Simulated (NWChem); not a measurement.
```json
[
 {"": "A", "SMILES": "[CH3][Mg][S]C", "formula": "C2H6MgS", "geometry optimised at": "PBE0/def2-SVP"},
 {"": "B", "SMILES": "[F][In]([SiH3])[SiH3]", "formula": "InSi2H6F", "geometry optimised at": "PBE0/def2-SVP"},
 {"": "C", "SMILES": "[CH3][In]([SH])[SH]", "formula": "CH5InS2", "geometry optimised at": "PBE0/def2-SVP"},
 {"": "D", "SMILES": "[OH][Sn]([Cl])([Cl])[CH3]", "formula": "CH4Cl2OSn", "geometry optimised at": "PBE0/def2-SVP"}
]
```

Rank by dipole moment, lowest first, as NWChem gives it at B3LYP/def2-SVP; def2 core potentials past Kr. Flexible species stand in one conformer each, which need not be the lowest.

A (1.59 D), D (2.03 D), C (2.35 D), B (2.85 D)
